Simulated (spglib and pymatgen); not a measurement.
Ho(CrGe)6 in P6/mmm

```cif
data_Cr6Ge6Ho
_chemical_formula_sum 'Ho1 Cr6 Ge6'
_space_group_name_H-M_alt 'P6/mmm'
_space_group_IT_number 191
_space_group_name_Hall '-P 6 2'
_cell_length_a 5.06335
_cell_length_b 5.06335
_cell_length_c 8.25517
_cell_angle_alpha 90.000
_cell_angle_beta 90.000
_cell_angle_gamma 120.000
loop_
_atom_site_label
_atom_site_type_symbol
_atom_site_symmetry_multiplicity
_atom_site_Wyckoff_symbol
_atom_site_fract_x
_atom_site_fract_y
_atom_site_fract_z
_atom_site_occupancy
Ho1 Ho 1 a 0.00000 0.00000 0.00000 1
Cr1 Cr 6 i 0.50000 0.50000 0.25009 1
Ge1 Ge 2 e 0.00000 0.00000 0.34616 1
Ge2 Ge 2 c 0.33333 0.66667 0.00000 1
Ge3 Ge 2 d 0.33333 0.66667 0.50000 1
```

Task: Describe the stacking of atomic layers parallel to (001) and the surface mesh of an ideal cut.

Result: Surface mesh 5.063 Å × 5.063 Å, angle 120.0°, area 22.20 Å². The stacking repeats (up to a lateral shift) every 8.255 Å. Layers (atoms within 0.1 Å grouped), per mesh:

```json
[
 {"layer": "1", "height (Å)": "0.00", "atoms": "Ge2 Ho", "gap to next (Å)": "2.06"},
 {"layer": "2", "height (Å)": "2.06", "atoms": "Cr3", "gap to next (Å)": "0.79"},
 {"layer": "3", "height (Å)": "2.86", "atoms": "Ge", "gap to next (Å)": "1.27"},
 {"layer": "4", "height (Å)": "4.13", "atoms": "Ge2", "gap to next (Å)": "1.27"},
 {"layer": "5", "height (Å)": "5.40", "atoms": "Ge", "gap to next (Å)": "0.79"},
 {"layer": "6", "height (Å)": "6.19", "atoms": "Cr3", "gap to next (Å)": "2.06"}
]
```

Structure: Materials Project mp-9441, relaxed with DFT. Analysis: spglib and pymatgen, 0.01 Å.
